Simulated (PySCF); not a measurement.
Gas-phase reaction: B(OH)3 + HOCl → BCl + 2 H2 + 2 O2

Computed with PySCF and rigid-rotor harmonic-oscillator thermochemistry at 1 bar. † marks an energy on the PBE0/def2-TZVP geometry and frequencies; other levels use their own. MP2 and CCSD(T) freeze the core. 6-31G* has spherical d functions here. Open shells (unrestricted): O2 (multiplicity 3); the rest are closed-shell singlets. B3LYP is the form with VWN-RPA correlation. MP2 isn't extrapolated to the basis-set limit. CCSD(T) isn't extrapolated to the basis-set limit.

| level | ΔH°(298 K), kJ |
|---|---|
| B3LYP/6-31G* | 1119 |
| BLYP/def2-TZVP† | 1122 |
| CCSD(T)/def2-TZVPP† | 1225 |
| MP2/def2-SVP† | 1218 |
| MP2/def2-TZVPP† | ? |
| PBE/def2-SVP | 1157 |
| PBE/def2-TZVP† | 1167 |
| PBE0/def2-SVP† | ? |
| r2SCAN/def2-TZVP† | 1185 |
| LDA/def2-TZVP† | ? |
| ωB97M-V/def2-TZVP† | ? |

Task: Fill in the missing entries.

Result: 
- MP2/def2-TZVPP†, ΔH°(298 K), kJ: 1287
- PBE0/def2-SVP†, ΔH°(298 K), kJ: 1208
- LDA/def2-TZVP†, ΔH°(298 K), kJ: 1359
- ωB97M-V/def2-TZVP†, ΔH°(298 K), kJ: 1229
